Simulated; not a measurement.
Rows from a G0W0 calculation on MgI2/MgI2 (1T bilayer) (G0W0 on PBE, plane waves, PAW; 3×3×1 mesh, 949 empty bands, screening to 75 eV), in eV. Spin-orbit coupling is left out.

| row | Σx | Σc | Vxc | Z |
| --- | --- | --- | --- | --- |
| A | -6.79 | -3.41 | -10.86 | 0.82 |
| B | -6.74 | -3.45 | -10.95 | 0.81 |
| C | -17.94 | 1.77 | -15.08 | 0.79 |

Q: Which rows are filled states and which are empty ones, and how can one tell?

Filled: C. Empty: A and B. The sign of Σc tells: for a filled state bare exchange, which holds its interaction with itself, lies below Vxc (Σx − Vxc is -2.9 eV or lower here) and screening gives part back as a positive Σc. For an empty state Σx lies above Vxc (+4.1 eV or more) and the Coulomb hole leaves Σc negative.

Measured cost: 11 min on 4 threads of Arm Neoverse V1, shared host (G0W0, PBE, MgI2, 6 atoms, k-mesh 3×3×1, cutoff 420 eV, 949 empty bands, screening cutoff 75 eV, contour deformation).

[Runs of the session that timed out or met a known fault of the program may be left out.]

[Cells called generated may have been cut or substituted from an entry of the Crystallography Open Database or the Materials Project.]

[Hosts, paths, dates, database ids (printed as entryN), source tags and the programs' standing remarks are cut or masked in the printed files.]
